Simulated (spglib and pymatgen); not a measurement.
**BaBPd₄ in Pnma**

Space group Pnma (No. 62); a = 6.258 Å, b = 5.708 Å, c = 12.148 Å, α = 90.00°, β = 90.00°, γ = 90.00°

| atom | site | symmetry | x | y | z |
|---|---|---|---|---|---|
| Ba | 4c | .m. | 0.1855 | 0.2500 | 0.3358 |
| B | 4c | .m. | 0.0992 | 0.2500 | 0.9485 |
| Pd | 4c | .m. | 0.1105 | 0.2500 | 0.7682 |
| Pd | 4c | .m. | 0.0635 | 0.7500 | 0.4409 |
| Pd | 8d | 1 | 0.1653 | 0.5060 | 0.0816 |

Problem. Expand the sites to the full conventional cell.

Solution. 24 atoms, in fractional coordinates:

```json
[
 {"atom": "Ba", "x": "0.1855", "y": "0.2500", "z": "0.3358"},
 {"atom": "Ba", "x": "0.3145", "y": "0.7500", "z": "0.8358"},
 {"atom": "Ba", "x": "0.6855", "y": "0.2500", "z": "0.1642"},
 {"atom": "Ba", "x": "0.8145", "y": "0.7500", "z": "0.6642"},
 {"atom": "B", "x": "0.0992", "y": "0.2500", "z": "0.9485"},
 {"atom": "B", "x": "0.4008", "y": "0.7500", "z": "0.4485"},
 {"atom": "B", "x": "0.5992", "y": "0.2500", "z": "0.5515"},
 {"atom": "B", "x": "0.9008", "y": "0.7500", "z": "0.0515"},
 {"atom": "Pd", "x": "0.1105", "y": "0.2500", "z": "0.7682"},
 {"atom": "Pd", "x": "0.3895", "y": "0.7500", "z": "0.2682"},
 {"atom": "Pd", "x": "0.6105", "y": "0.2500", "z": "0.7318"},
 {"atom": "Pd", "x": "0.8895", "y": "0.7500", "z": "0.2318"},
 {"atom": "Pd", "x": "0.0635", "y": "0.7500", "z": "0.4409"},
 {"atom": "Pd", "x": "0.4365", "y": "0.2500", "z": "0.9409"},
 {"atom": "Pd", "x": "0.5635", "y": "0.7500", "z": "0.0591"},
 {"atom": "Pd", "x": "0.9365", "y": "0.2500", "z": "0.5591"},
 {"atom": "Pd", "x": "0.1653", "y": "0.5060", "z": "0.0816"},
 {"atom": "Pd", "x": "0.1653", "y": "0.9940", "z": "0.0816"},
 {"atom": "Pd", "x": "0.3347", "y": "0.0060", "z": "0.5816"},
 {"atom": "Pd", "x": "0.3347", "y": "0.4940", "z": "0.5816"},
 {"atom": "Pd", "x": "0.6653", "y": "0.5060", "z": "0.4184"},
 {"atom": "Pd", "x": "0.6653", "y": "0.9940", "z": "0.4184"},
 {"atom": "Pd", "x": "0.8347", "y": "0.0060", "z": "0.9184"},
 {"atom": "Pd", "x": "0.8347", "y": "0.4940", "z": "0.9184"}
]
```

The structure is the DFT-relaxed one (GGA, GGA+U or r2SCAN) of Materials Project entry mp-1191182. Worked out with spglib and pymatgen to 0.01 Å.
